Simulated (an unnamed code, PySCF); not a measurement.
The pair A = PH3 (SMILES P) (first 4 atoms), B = CH2F2 (SMILES FCF); geometry from B3LYP-D3(BJ)/def2-TZVP.
(charge 0, multiplicity 1):
```xyz
9

P     -0.484    -0.463     0.002
H      0.547    -1.351     0.395
H     -0.615    -1.030    -1.292
H      0.415     0.545    -0.425
F      0.568     0.650     2.963
C     -0.463     0.038     3.616
F     -0.135    -1.271     3.799
H     -1.351     0.092     2.986
H     -0.583     0.510     4.592
```

Frozen-core correlation. Rows in 6-31G* carry no dispersion term and start afresh at each structure (6-31G* with six Cartesian d functions). MP2/6-31G* freezes PySCF's default core.

Codes used: the unnamed code with Gaussian orbitals; PySCF for 6-31G* rows.

Total energies (hartree), monomers frozen at their geometry in the pair:

```
structure              B3LYP/def2-TZVPPD    MP2/6-31G*  CCSD(T)/aug-cc-pV(D+d)Z
---------------------  -----------------  ------------  -----------------------
AB                          -582.2768705  -580.9197287             -581.1733196
A in the pair's basis       -343.1778422  -342.5521143             -342.6549634
B in the pair's basis       -239.0986259  -238.3664201             -238.5162359
A                           -343.1777656  -342.5516615             -342.6543181
B                           -239.0985737  -238.3639768             -238.5154319
```

Problem. Work out the interaction energy without and with the counterpoise correction, and the superposition error, for each level.

Solution. 
E(AB) − E(A) − E(B), times 627.509 kcal/mol, with the monomers in their own basis and then in the pair's basis:
- B3LYP/def2-TZVPPD: -0.33 uncorrected, -0.25 corrected; the monomers gain 0.08 kcal/mol from borrowed functions
- MP2/6-31G*: -2.57 uncorrected, -0.75 corrected; the monomers gain 1.82 kcal/mol from borrowed functions
- CCSD(T)/aug-cc-pV(D+d)Z: -2.24 uncorrected, -1.33 corrected; the monomers gain 0.91 kcal/mol from borrowed functions
